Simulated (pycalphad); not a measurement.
## Freezing of Al-Zn-Sn alloys with rising Sn

All values are pycalphad results on the COST 507 light-alloy database (1999) (1 atm), not direct measurements. The data set is of 1999 and partly superseded. Phase fractions are per mole of atoms.

Scheil-Gulliver runs (no diffusion in the solid, steps of 2 K) beside full equilibrium.

```csv
alloy,liquidus (°C),"Scheil, half solid (°C)","Scheil, 80 % solid (°C)","Scheil, invariant end (°C)",liquid left at that end,equilibrium solidus (°C)
Al-10.54Zn-1.22Sn (at.%),?,?,?,197,?,197
Al-10.54Zn-1.83Sn (at.%),613,589,539,197,0.02,197
Al-10.54Zn-2.44Sn (at.%),610,584,531,197,0.03,197
Al-10.54Zn-4.88Sn (at.%),600,570,499,197,0.06,197
```

Task: Fill in the missing entries.

Result: 
- Al-10.54Zn-1.22Sn (at.%), liquidus (°C): 616
- Al-10.54Zn-1.22Sn (at.%), Scheil, half solid (°C): 593
- Al-10.54Zn-1.22Sn (at.%), Scheil, 80 % solid (°C): 548
- Al-10.54Zn-1.22Sn (at.%), liquid left at that end: 0.01
